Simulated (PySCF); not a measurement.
Z-matrix (Å, degrees):
```
Si
F 1 1.5924
F 1 1.5949 2 106.94
S 1 2.1313 2 105.19 3 -119.08
H 4 1.3457 1 92.06 2 177.61
```
Charge 0, spin multiplicity 2.

Question: Give the total energy, dipole moment and highest occupied spin orbital at the level r2SCAN-D4/def2-TZVP (PySCF 2.14.0).

Answer: 
| Item | Value |
|---|---|
| total energy | -888.0715 Ha |
| dipole moment | 1.68 D |
| highest occupied spin orbital | -6.05 eV |
